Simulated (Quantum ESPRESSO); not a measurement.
The steps of a band-structure calculation for ScGa₂ (P1, 6 atoms in the cell) with Quantum ESPRESSO.

Method: PBEsol, GBRV 1.5 ultrasoft (PBESOL) pseudopotentials (plane waves; Quantum ESPRESSO 7.5).

Step 1 (scf):

```fortran
&CONTROL
    calculation = 'scf'
    prefix = 'scga2'
    outdir = './out'
    pseudo_dir = './'
    tprnfor = .true.
    tstress = .true.
/
&SYSTEM
    ibrav = 0
    nat = 6
    ntyp = 2
    ecutwfc = 50
    ecutrho = 400
    occupations = 'smearing'
    smearing = 'mp'
    degauss = 0.0036749
/
&ELECTRONS
    conv_thr = 1.0d-10
    mixing_beta = 0.4
/
ATOMIC_SPECIES
Ga    69.7230  ga_pbesol_v1.4.uspp.F.UPF
Sc    44.9559  sc_pbesol_v1.uspp.F.UPF
ATOMIC_POSITIONS {crystal}
Ga    0.203709000    0.152263000    0.037425000
Ga    0.614964000    0.160602000    0.454795000
Ga    0.796309000    0.846222000    0.958031000
Ga    0.387363000    0.844722000    0.550440000
Sc    0.805418000    0.551027000    0.247459000
Sc    0.192237000    0.445163000    0.751850000
K_POINTS {automatic}
2 2 2  0 0 0
CELL_PARAMETERS {angstrom}
  -2.070000000     3.307000000     3.957000000
   2.070000000    -3.307000000     3.957000000
   2.070000000     3.307000000    -3.957000000
```

Step 2 (bands):

```fortran
&CONTROL
    calculation = 'bands'
    prefix = 'scga2'
    outdir = './out'
    pseudo_dir = './'
    verbosity = 'high'
/
&SYSTEM
    ibrav = 0
    nat = 6
    ntyp = 2
    ecutwfc = 50
    ecutrho = 400
    occupations = 'smearing'
    smearing = 'mp'
    degauss = 0.0036749
    nbnd = 58
/
&ELECTRONS
    conv_thr = 1.0d-10
    startingwfc = 'random'
    diago_thr_init = 1.0d-6
    diagonalization = 'cg'
/
ATOMIC_SPECIES
Ga    69.7230  ga_pbesol_v1.4.uspp.F.UPF
Sc    44.9559  sc_pbesol_v1.uspp.F.UPF
ATOMIC_POSITIONS {crystal}
Ga    0.203709000    0.152263000    0.037425000
Ga    0.614964000    0.160602000    0.454795000
Ga    0.796309000    0.846222000    0.958031000
Ga    0.387363000    0.844722000    0.550440000
Sc    0.805418000    0.551027000    0.247459000
Sc    0.192237000    0.445163000    0.751850000
K_POINTS {crystal_b}
16
  0.00000000   0.00000000   0.00000000  10  ! G
 -0.31841457   0.31841457   0.31841457   2  ! X
 -0.24302746   0.24302746   0.39380168   4  ! L
  0.00000000   0.00000000   0.50000000   4  ! T
  0.25000000   0.25000000   0.25000000   5  ! W
  0.00000000   0.50000000   0.00000000   4  ! R
  0.31841457   0.68158543  -0.31841457   6  ! X1
  0.50000000   0.50000000  -0.50000000   8  ! Z
  0.00000000   0.00000000   0.00000000   8  ! G
  0.42461289  -0.42461289   0.42461289   5  ! Y
  0.50000000   0.00000000   0.00000000   8  ! S
  0.25000000   0.25000000   0.25000000   1  ! W
  0.24302746  -0.24302746   0.60619832   6  ! L1
  0.42461289  -0.42461289   0.42461289   1  ! Y
  0.57538711   0.42461289  -0.42461289   2  ! Y1
  0.50000000   0.50000000  -0.50000000   1  ! Z
CELL_PARAMETERS {angstrom}
  -2.070000000     3.307000000     3.957000000
   2.070000000    -3.307000000     3.957000000
   2.070000000     3.307000000    -3.957000000
```

Step 3 (bands.x):

```fortran
&BANDS
    prefix = 'scga2'
    outdir = './out'
    filband = 'bands.dat'
    lsym = .false.
/
```

Output of bands (abridged):

```
     Atomic positions and unit cell read from directory:
     ./out/scga2.save/
     G-vector sticks info
     --------------------
     sticks:   dense  smooth     PW     G-vecs:    dense   smooth      PW
     Sum        3517    1757    503                98829    34949    5417

     bravais-lattice index     =            0
     lattice parameter (alat)  =      10.5010  a.u.
     unit-cell volume          =     731.1848 (a.u.)^3
   [... lines left out ...]
        k(    1) = (   0.0000000   0.0000000   0.0000000), wk =   0.0266667
        k(    2) = (   0.0854780   0.0000000   0.0000000), wk =   0.0266667
        k(    3) = (   0.1709559   0.0000000   0.0000000), wk =   0.0266667
   [... 72 lines left out ...]

     Dense  grid:    98829 G-vectors     FFT dimensions: (  72,  72,  72)

     Smooth grid:    34949 G-vectors     FFT dimensions: (  48,  48,  48)

     The potential is recalculated from file :
     ./out/scga2.save/charge-density

     Band Structure Calculation
     CG style diagonalization

     ethr =  1.00E-06,  avg # of iterations = 35.7

     End of band structure calculation

          k = 0.0000 0.0000 0.0000 (  4375 PWs)   bands (ev):

   -82.0417 -82.0366 -82.0305 -82.0270 -82.0156 -82.0154 -82.0011 -81.9997
   -81.9929 -81.9892 -81.9855 -81.9814 -37.0639 -37.0468 -15.8510 -15.8218
   -15.8054 -15.7994 -15.7845 -15.7219  -2.8556  -2.8180  -2.8059  -2.7536
   [... 5 lines left out ...]

          k = 0.0855 0.0000 0.0000 (  4369 PWs)   bands (ev):

   -82.0417 -82.0367 -82.0305 -82.0270 -82.0155 -82.0152 -82.0012 -81.9998
   -81.9928 -81.9892 -81.9854 -81.9814 -37.0638 -37.0468 -15.8509 -15.8218
   -15.8064 -15.8003 -15.7843 -15.7217  -2.8604  -2.8116  -2.8031  -2.7563
   [... 5 lines left out ...]

   [... 73 blocks of this kind left out ...]
```

Output of bands.x (abridged):

```
     Reading xml data from directory:

     ./out/scga2.save/

     G-vector sticks info
     --------------------
     sticks:   dense  smooth     PW     G-vecs:    dense   smooth      PW
     Sum        3517    1757    503                98829    34949    5417

     Reading collected, re-writing distributed wavefunctions
     high-symmetry point:  0.0000 0.0000 0.0000   x coordinate   0.0000
     high-symmetry point:  0.8548 0.0000 0.0000   x coordinate   0.8548
     high-symmetry point:  0.8548 0.1267 0.0000   x coordinate   0.9815
     high-symmetry point:  0.6711 0.4201 0.0000   x coordinate   1.3276
     high-symmetry point:  0.6711 0.4201 0.3511   x coordinate   1.6787
     high-symmetry point:  0.6711 0.0000 0.3511   x coordinate   2.0988
   [... 5 lines left out ...]
     high-symmetry point:  0.6711 0.4201 0.3511   x coordinate   5.5268
     high-symmetry point:  0.4875 0.7135 0.0000   x coordinate   5.5268
     high-symmetry point:  0.0000 0.7135 0.0000   x coordinate   6.0142
     high-symmetry point:  0.0000 0.1267 0.7022   x coordinate   6.0142
     high-symmetry point:  0.0000 0.0000 0.7022   x coordinate   6.1409

     Plottable bands (eV) written to file bands.dat.gnu
     Bands written to file bands.dat

   JOB DONE.
```

The starting cell comes from a database of published, mostly measured structures (it also holds non-ambient and calculated ones), without a prior relaxation at this level. Its atoms were displaced at random from the sites of space group no. 74.
